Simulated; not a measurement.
## Unnamed-code run on CoO (R3m, 4 atoms in the cell): self-consistent single point

Level of theory: PBE (plane waves, PAW; the unnamed code).

This input was run:

Input for the unnamed code:
```yaml
crystal:
  lattice:
    - [4.238700, 2.119350, 2.119350]
    - [2.119350, 4.238700, 2.119350]
    - [2.119350, 2.119350, 4.238700]
  atoms:
    - { symbol: Co, position: [0.003405, 0.003405, 0.003405], spin: 3.0 }
    - { symbol: Co, position: [0.500000, 0.500000, 0.500000], spin: -3.0 }
    - { symbol: O, position: [0.250000, 0.250000, 0.250000] }
    - { symbol: O, position: [0.750000, 0.750000, 0.750000] }
basis:
  ecutwfc: 420.0
kpoints:
  mp_grid:
    grid: [10, 10, 10]
hamiltonian:
  xc: pbe
  pseudopotentials:
    kind: paw
magnetization:
  spin_polarized: true
scf:
  occupations:
    method: fermi_dirac
    width: 0.05
output:
  forces: true
  eigenvalues: true
  stress: true
```

Log, with long lists cut:

```
WARN dft: RAYON_NUM_THREADS=1 ignored (pool sized by the plan → 1); use --threads N
basis.fft_grid_basis auto: the FFT boxes are laid along the combinations [[1, 0, -1], [0, 1, -1], [0, 0, 1]] of the cell's own vectors, 2.997, 2.997 and 5.191 …
Pseudopotentials: kind: paw
Pseudopotential: Co, paw, valence charge 17
Pseudopotential: O, paw, valence charge 6
Crystal: 4 atoms, lattice volume = 38.077 Å³
Basis set: ecut = 420 eV, 707 PW (Γ), FFT grids on a1−a3, a2−a3, a3, exchange–correlation on 48×48×72 points (8 copies of the dense FFT grid, shifted against one another)
Bands: 32, of which v1, the nominal top of the filled ones, is band 23 counted from 1 (22 counted from 0)
Symmetry: 6 space group operations
Space group: R3m (ITA 160), of the structure as read, at distance tolerance 3.4e-5 Å
Magnetic group: BNS 160.65 (UNI 1295), of the structure as read, at distance tolerance 3.4e-5 Å
k-points: 116 of 1000 (time reversal used)
Initial density: superposition of atomic densities (chi_scale 0.1, normalization cell, long waves kept (reshape's long-wave potential 0.01 eV rms))
Starting moments: Σ|m| = 6 μB on 2 of 4 sites
Starting magnetic order: compensated ferrimagnet; no operation exchanges its spin sublattices
Initial wavefunctions: pseudopotential atomic-orbital guess
Eigensolver: davidson
Functional: x = pbe(κ = 0.804, μ = 0.2195149727645171), c = pbe(β = 0.06672455060314922)
SCF iter   1: F=—  HF=-11383.095571 eV  |F-HF|=—  |Δ(HF+E_count)|=         —  Δρ=1.06e-1 (↑1.06e-1 ↓1.06e-1)  dr2=1.00e1  dr2_m=7.30e-1  M=0.003 μB ∫|m|=4.643 μB  β_m=0.30  ethr=3.10e-3  ⟨swp⟩=5.5  Hψ=27296  notcnv=0  defer=92
Mixer restart at iter 1: flushing history
all-band conjugate gradients solve this SCF's bands
preconditioner: auto → Kerker (q_TF=auto, 2.816 Å⁻¹)
spin=Collinear: Kerker preconditioning applied to the charge; magnetization (m = ρ↑ − ρ↓) channel mixes plain (no charge-response kernel on spin).
SCF iter   2: F=—  HF=-11383.842322 eV  |F-HF|=—  |Δ(HF+E_count)|=   7.47e-1  Δρ=4.11e-2 (↑4.10e-2 ↓4.11e-2)  dr2=1.42e0  dr2_m=1.60e-1  M=-0.001 μB ∫|m|=4.981 μB  β_m=0.37  ethr=3.10e-3  ⟨swp⟩=3.0  Hψ=18167  notcnv=0  defer=462
SCF iter   3: F=—  HF=-11384.357483 eV  |F-HF|=—  |Δ(HF+E_count)|=   5.15e-1  Δρ=2.12e-2 (↑2.11e-2 ↓2.12e-2)  dr2=3.16e-1  dr2_m=4.21e-2  M=-0.001 μB ∫|m|=5.049 μB  β_m=0.61  ethr=3.08e-3  ⟨swp⟩=2.0  Hψ=10643  notcnv=0  defer=465
SCF iter   4: F=—  HF=-11384.483859 eV  |F-HF|=—  |Δ(HF+E_count)|=   1.26e-1  Δρ=8.97e-3 (↑8.97e-3 ↓8.81e-3)  dr2=4.02e-2  dr2_m=4.32e-3  M=-0.003 μB ∫|m|=5.113 μB  β_m=0.80  ethr=6.88e-4  ⟨swp⟩=3.0  Hψ=12787  notcnv=0  defer=471
SCF iter   5: F=—  HF=-11384.503464 eV  |F-HF|=—  |Δ(HF+E_count)|=   1.96e-2  Δρ=3.89e-3 (↑3.64e-3 ↓3.89e-3)  dr2=1.02e-2  dr2_m=6.67e-4  M=-0.000 μB ∫|m|=5.125 μB  β_m=0.82  ethr=8.73e-5  ⟨swp⟩=2.7  Hψ=14913  notcnv=0  defer=682
SCF iter   6: F=—  HF=-11384.503046 eV  |F-HF|=—  |Δ(HF+E_count)|=   4.18e-4  Δρ=2.14e-3 (↑1.96e-3 ↓2.14e-3)  dr2=2.38e-3  dr2_m=3.61e-4  M=-0.002 μB ∫|m|=5.117 μB  β_m=0.87  ethr=2.22e-5  ⟨swp⟩=2.0  Hψ=12644  notcnv=0  defer=682
SCF iter   7: F=—  HF=-11384.503638 eV  |F-HF|=—  |Δ(HF+E_count)|=   5.92e-4  Δρ=1.56e-3 (↑1.56e-3 ↓1.43e-3)  dr2=8.58e-4  dr2_m=2.73e-4  M=0.002 μB ∫|m|=5.115 μB  β_m=0.93  ethr=5.17e-6  ⟨swp⟩=2.4  Hψ=10385  notcnv=0  defer=682
   [... 10 lines left out ...]
SCF iter  18: F=—  HF=-11384.505224 eV  |F-HF|=—  |Δ(HF+E_count)|=   8.39e-8  Δρ=1.58e-5 (↑1.58e-5 ↓7.83e-6)  dr2=1.11e-7  dr2_m=1.89e-8  M=0.003 μB ∫|m|=5.114 μB  β_m=0.95  ethr=9.18e-10  ⟨swp⟩=2.0  Hψ=12615  notcnv=0  defer=670
SCF iter  19: F=—  HF=-11384.505224 eV  |F-HF|=—  |Δ(HF+E_count)|=   5.59e-8  Δρ=1.75e-5 (↑9.68e-6 ↓1.75e-5)  dr2=1.82e-7  dr2_m=1.90e-8  M=0.003 μB ∫|m|=5.114 μB  β_m=0.91  ethr=2.41e-10  ⟨swp⟩=2.0  Hψ=12853  notcnv=0  defer=670
SCF iter  20: F=—  HF=-11384.505224 eV  |F-HF|=—  |Δ(HF+E_count)|=   1.01e-8  Δρ=4.77e-6 (↑4.77e-6 ↓3.69e-6)  dr2=2.96e-8  dr2_m=3.94e-10  M=0.003 μB ∫|m|=5.114 μB  β_m=0.77  ethr=2.41e-10  ⟨swp⟩=2.2  Hψ=11819  notcnv=0  defer=670
SCF iter  21: F=—  HF=-11384.505224 eV  |F-HF|=—  |Δ(HF+E_count)|=   4.98e-9  Δρ=4.82e-6 (↑4.82e-6 ↓2.02e-6)  dr2=1.28e-8  dr2_m=1.15e-9  M=0.003 μB ∫|m|=5.114 μB  β_m=0.85  ethr=6.43e-11  ⟨swp⟩=2.2  Hψ=11632  notcnv=0  defer=670
SCF iter  22: F=—  HF=-11384.505224 eV  |F-HF|=—  |Δ(HF+E_count)|=   1.56e-9  Δρ=1.34e-5 (↑1.34e-5 ↓1.31e-5)  dr2=1.49e-7  dr2_m=2.87e-8  M=0.003 μB ∫|m|=5.114 μB  β_m=0.92  ethr=2.77e-11  ⟨swp⟩=1.7  Hψ=7903  notcnv=0  defer=670
SCF iter  23: F=-11384.505224 eV  HF=-11384.505224 eV  |F-HF|=3.88e-9  |Δ(HF+E_count)|=   2.57e-9  Δρ=2.47e-6 (↑2.35e-6 ↓2.47e-6)  dr2=4.51e-9  dr2_m=9.89e-10  M=0.003 μB ∫|m|=5.114 μB  ethr=2.77e-11  ⟨swp⟩=7.5  Hψ=27720  notcnv=0
SCF 1 converged in 23 iterations: F = -11384.505224 eV  dr2 = 4.51e-9
SCF converged after 23 iterations
Magnetization: 0.0034 μB (23.0017 up, 22.9983 down)
Absolute magnetization: 5.1151 μB (∫|ρ↑−ρ↓|, with the PAW one-centre terms)
Spin contamination: 2.4859 ħ² per cell (⟨S²⟩ above its minimum at these occupations)
Per-site moments (μB) at R_I (Å): [(2.361130948173354, 0.8624892343585241), (-2.368268791933974, 0.874231875), (-0.010375936556027096, 0.874231875), (0.01100498602075908, 0.8624892343585241)]
Free energy (F): -11384.505224 eV
Harris-Foulkes:  -11384.505224 eV  (|F-HF|=3.88e-9)
Internal energy: -11384.450387 eV  (E = F + TS)
E sigma→0 (E₀):  -11384.477806 eV
Entropy (-TS):   -0.054837 eV (-13.709 meV/atom)
Fermi energy:    14.181507 eV
--- Per-component energies (eV) ---
  E_band       = -596.717148
  E_kinetic    = 1236.560605
  E_local      = -6829.985013  (includes V_loc(G=0)·N_el)
  E_nonlocal   = 1028.835992
  E_hartree    = 2807.585674
  E_xc         = -457.694234
  E_vxc        = -588.232041  (∫ρ·V_xc dr)
  E_paw        = -3354.431505  (= ΣΔE_a)
  E_vpaw       = -1059.073296  (= ΣTr[D̂ρ^β])
  E_aug_tail   = 0.004999  (compensation charges beyond the density's cutoff)
  E_ewald      = -5815.326905
  E_smearing   = -0.054837  (= −TS)
  E_closure    = 0.000000  (closes the sum)
  Σ components = -11384.505224   (vs F -11384.505224, Δ=0.00e0)
--- Forces (eV/Å), atoms counted from 1 ---
  atom   1  Co    -0.31514706    -0.31514706    -0.31514706
  atom   2  Co     0.17088395     0.17088395     0.17088395
  atom   3  O      0.07010310     0.07010310     0.07010310
  atom   4  O      0.07416259     0.07416259     0.07416259
  max |Σ_I F_I| component: 2.57e-6 eV/Å
--- Stress (GPa, compression-positive) ---
       -1.193552       3.446893       3.446893
        3.446893      -1.193552       3.446893
        3.446893       3.446893      -1.193552
  P = ⅓ Tr σ = -1.1936 GPa (-11.936 kbar)
  The stress holds the Pulay correction. Without it, at fixed plane waves, as pw.x and ABINIT print it: P = -1.9401 GPa
--- Band table (eV; the first three rows and the last of 232) ---
  k-point 0 ↑: bands = ["-82.5215", "-79.5872", "-45.9891", "-45.7056", "-45.7056", "-42.9998", "-42.8974", "-42.8974", "-6.0610", "-4.7239", "6.0773", "8.5545", "8.5545", "11.0782", "11.1470", "11.1470", "11.4773", "11.6314", "11.6314", "12.3001", [...]
  k-point 1 ↑: bands = ["-82.5213", "-79.5870", "-45.9887", "-45.7086", "-45.7064", "-42.9994", "-42.9010", "-42.8983", "-5.9645", "-4.7097", "6.2488", "8.4893", "8.5829", "10.1981", "10.7338", "10.7540", "11.4709", "11.8303", "11.9169", "12.3799", [...]
  k-point 2 ↑: bands = ["-82.5206", "-79.5863", "-45.9876", "-45.7162", "-45.7083", "-42.9981", "-42.9099", "-42.9006", "-5.7025", "-4.6689", "6.7058", "8.2514", "8.6501", "8.9298", "10.0970", "10.2368", "11.4302", "12.0045", "12.1007", "12.6336", [...]
  k-point 115 ↓: bands = ["-82.5162", "-79.5888", "-45.9598", "-45.7122", "-45.7122", "-43.0118", "-42.8944", "-42.8944", "-5.5966", "-5.2934", "7.8833", "8.2363", "8.9975", "8.9975", "9.9515", "9.9515", "11.6997", "11.6997", "11.7354", "13.4245", [...]
```

The run converged in 23 iterations.

The starting cell has typed, rounded lattice constants, without a prior relaxation at this level. Its lattice was rescaled by up to half a per cent. One atom was moved a little off its site on purpose. The magnetic order is the one reached from the typed start; others were not searched systematically. The unnamed code's pressure includes its estimate of the finite-basis (Pulay) stress. Without the estimate this run gives -1.94 GPa.

Cost on one core of a shared machine: roughly 40 s.
